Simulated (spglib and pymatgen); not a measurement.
Space group R-3m, hexagonal axes (No. 166); a = b = 4.332 Å, c = 66.086 Å, α = β = 90.00°, γ = 120.00°

```json
[
 {"atom": "Cd", "site": "6c", "symmetry": "3m", "x": "0.0000", "y": "0.0000", "z": "0.4444"},
 {"atom": "Cd", "site": "3a", "symmetry": "-3m", "x": "0.0000", "y": "0.0000", "z": "0.0000"},
 {"atom": "I", "site": "6c", "symmetry": "3m", "x": "0.0000", "y": "0.0000", "z": "0.3595"},
 {"atom": "I", "site": "6c", "symmetry": "3m", "x": "0.0000", "y": "0.0000", "z": "0.1373"},
 {"atom": "I", "site": "6c", "symmetry": "3m", "x": "0.0000", "y": "0.0000", "z": "0.2484"}
]
```

Which reflections appear in the electron diffraction pattern down [010]?

one of each Friedel pair, out to 0.41 1/Å (kinematic intensities, thin crystal, no double diffraction; above 0.5 % of the strongest):

```csv
hkl,g (1/Å),d (Å),I (%)
009,0.136,7.343,48
101,0.267,3.746,1.6
1 0 -2,0.268,3.728,1.2
0 0 18,0.272,3.671,40
104,0.273,3.659,1.4
1 0 -5,0.277,3.609,3.6
107,0.287,3.487,12
1 0 -8,0.293,3.416,59
1 0 10,0.306,3.263,100
1 0 -11,0.314,3.182,9.5
1 0 13,0.331,3.019,2.2
1 0 -14,0.340,2.937,22
1 0 16,0.360,2.777,56
1 0 19,0.392,2.551,6.4
1 0 -20,0.403,2.480,47
0 0 27,0.409,2.448,1.7
```

Coordinates from mp-568289 of the Materials Project (computed, not measured). (spglib and pymatgen; tolerance 0.01 Å.)
